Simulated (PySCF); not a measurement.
Gas-phase reaction: Al + Al₂H₆ + C₃H₃ (propargyl) → 3 AlCH₃

Computed with PySCF and rigid-rotor harmonic-oscillator thermochemistry at 1 bar. † marks an energy on the PBE0/def2-TZVP geometry and frequencies; other levels use their own. MP2 and CCSD(T) freeze the core. 6-31G* has spherical d functions here. Open shells (unrestricted): Al (multiplicity 2, electronic degeneracy 6), C₃H₃ (propargyl) (multiplicity 2); the rest are closed-shell singlets. Spin-orbit splitting is ignored; it lowers the true energy and changes the entropy of Al. B3LYP is the form with VWN-RPA correlation. Al₂H₆, AlCH₃: computed as isolated molecules; such fragments, hydroxides, amides, oligomers or adducts are transient or little studied in the gas. MP2 isn't extrapolated to the basis-set limit; its ΔH°(298 K) is -264.7 kJ in def2-SVP and -286.4 kJ in def2-TZVPP. CCSD(T) isn't extrapolated to the basis-set limit; its ΔH°(298 K) is -242.1 kJ in def2-SVP and -257.1 kJ in def2-TZVPP. The harmonic model lacks anharmonicity and excited electronic states, which grow with temperature; levels with a mode under 35 cm⁻¹ are left out. Warning, large T1 diagnostic: C₃H₃ (propargyl) (CCSD(T)/def2-SVP†). Warning, spin contamination: C₃H₃ (propargyl) (CCSD(T)/def2-SVP†, MP2/def2-SVP†).

```json
[
 {"level": "B3LYP/6-31G*", "ΔE electronic, kJ": "-294", "ΔH°(298 K), kJ": "-250", "ΔS°(298 K), J/K": "23", "ΔG°(1800 K), kJ": "-245"},
 {"level": "CCSD(T)/def2-SVP†", "ΔE electronic, kJ": "-283", "ΔH°(298 K), kJ": "-242", "ΔS°(298 K), J/K": "26", "ΔG°(1800 K), kJ": "-247"},
 {"level": "MP2/def2-SVP†", "ΔE electronic, kJ": "-306", "ΔH°(298 K), kJ": "-265", "ΔS°(298 K), J/K": "26", "ΔG°(1800 K), kJ": "-270"},
 {"level": "PBE0/def2-TZVP", "ΔE electronic, kJ": "-291", "ΔH°(298 K), kJ": "-250", "ΔS°(298 K), J/K": "26", "ΔG°(1800 K), kJ": "-256"},
 {"level": "r2SCAN/def2-TZVP†", "ΔE electronic, kJ": "-239", "ΔH°(298 K), kJ": "-198", "ΔS°(298 K), J/K": "26", "ΔG°(1800 K), kJ": "-204"},
 {"level": "ωB97M-V/def2-TZVP†", "ΔE electronic, kJ": "-316", "ΔH°(298 K), kJ": "-275", "ΔS°(298 K), J/K": "26", "ΔG°(1800 K), kJ": "-280"}
]
```
ΔH° is lowest at ωB97M-V/def2-TZVP† and highest at r2SCAN/def2-TZVP†. No reference value is set beside these.
